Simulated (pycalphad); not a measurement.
All values are pycalphad results on the COST 507 light-alloy database (1999) (1 atm), not direct measurements. The database dates from 1999; later assessments differ in places, in temperatures and in the compounds included. Diffusion is slow at the low end, where real alloys seldom reach equilibrium.

Molar enthalpy of Cu-0.8226Ni (wt.%) in equilibrium (SER reference):

| T (K) | H (kJ/mol) | phases |
|---|---|---|
| 1950 | 61.35 | LIQUID |
| 1875 | 58.99 | LIQUID |
| 1800 | 56.63 | LIQUID |
| 1725 | 54.27 | LIQUID |
| 1650 | 51.91 | LIQUID |
| 1575 | 49.55 | LIQUID |
| 1500 | 47.19 | LIQUID |
| 1425 | 44.83 | LIQUID |
| 1350 | 29.16 | FCC_A1 |
| 1275 | 26.93 | FCC_A1 |
| 1200 | 24.72 | FCC_A1 |
| 1125 | 22.53 | FCC_A1 |
| 1050 | 20.36 | FCC_A1 |
| 975 | 18.21 | FCC_A1 |
| 900 | 16.09 | FCC_A1 |
| 825 | 13.99 | FCC_A1 |
| 750 | 11.91 | FCC_A1 |
| 675 | 9.86 | FCC_A1 |
| 600 | 7.84 | FCC_A1 |
| 525 | 5.85 | FCC_A1 |

Cooling from 1425 K to 1350 K, across the freezing range, releases 15.7 kJ/mol, or 247 J/g. The slope is 31 J/(mol K) in the liquid and 30 J/(mol K) just below the solidus, where it includes any heat of precipitation. Liquidus 1363 K, solidus 1361 K. Changes were sought between steps of 75 K, so a narrower field can be missed.

FCC_A1 is fcc.
